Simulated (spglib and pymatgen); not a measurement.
**Cs₂KPrBr₆ in Fm-3m**

Space group Fm-3m (No. 225); a = b = c = 12.163 Å, α = β = γ = 90.00°

```json
[
 {"atom": "K", "site": "4b", "symmetry": "m-3m", "x": "0.5000", "y": "0.5000", "z": "0.5000"},
 {"atom": "Cs", "site": "8c", "symmetry": "-43m", "x": "0.2500", "y": "0.2500", "z": "0.2500"},
 {"atom": "Pr", "site": "4a", "symmetry": "m-3m", "x": "0.0000", "y": "0.0000", "z": "0.0000"},
 {"atom": "Br", "site": "24e", "symmetry": "4m.m", "x": "0.0000", "y": "0.0000", "z": "0.2389"}
]
```

**Question.** Expand the sites to the full conventional cell.

**Answer.** 40 atoms, in fractional coordinates:

```
atom       x       y       z
----  ------  ------  ------
K     0.0000  0.0000  0.5000
K     0.0000  0.5000  0.0000
K     0.5000  0.0000  0.0000
K     0.5000  0.5000  0.5000
Cs    0.2500  0.2500  0.2500
Cs    0.2500  0.2500  0.7500
Cs    0.2500  0.7500  0.2500
Cs    0.2500  0.7500  0.7500
Cs    0.7500  0.2500  0.2500
Cs    0.7500  0.2500  0.7500
Cs    0.7500  0.7500  0.2500
Cs    0.7500  0.7500  0.7500
Pr    0.0000  0.0000  0.0000
Pr    0.0000  0.5000  0.5000
Pr    0.5000  0.0000  0.5000
Pr    0.5000  0.5000  0.0000
Br    0.0000  0.0000  0.2389
Br    0.0000  0.0000  0.7611
Br    0.0000  0.2389  0.0000
Br    0.0000  0.2611  0.5000
Br    0.0000  0.5000  0.2611
Br    0.0000  0.5000  0.7389
Br    0.0000  0.7389  0.5000
Br    0.0000  0.7611  0.0000
Br    0.2389  0.0000  0.0000
Br    0.2389  0.5000  0.5000
Br    0.2611  0.0000  0.5000
Br    0.2611  0.5000  0.0000
Br    0.5000  0.0000  0.2611
Br    0.5000  0.0000  0.7389
Br    0.5000  0.2389  0.5000
Br    0.5000  0.2611  0.0000
Br    0.5000  0.5000  0.2389
Br    0.5000  0.5000  0.7611
Br    0.5000  0.7389  0.0000
Br    0.5000  0.7611  0.5000
Br    0.7389  0.0000  0.5000
Br    0.7389  0.5000  0.0000
Br    0.7611  0.0000  0.0000
Br    0.7611  0.5000  0.5000
```

Structure: Materials Project mp-1112754, relaxed with DFT. Analysis: spglib and pymatgen, 0.01 Å.
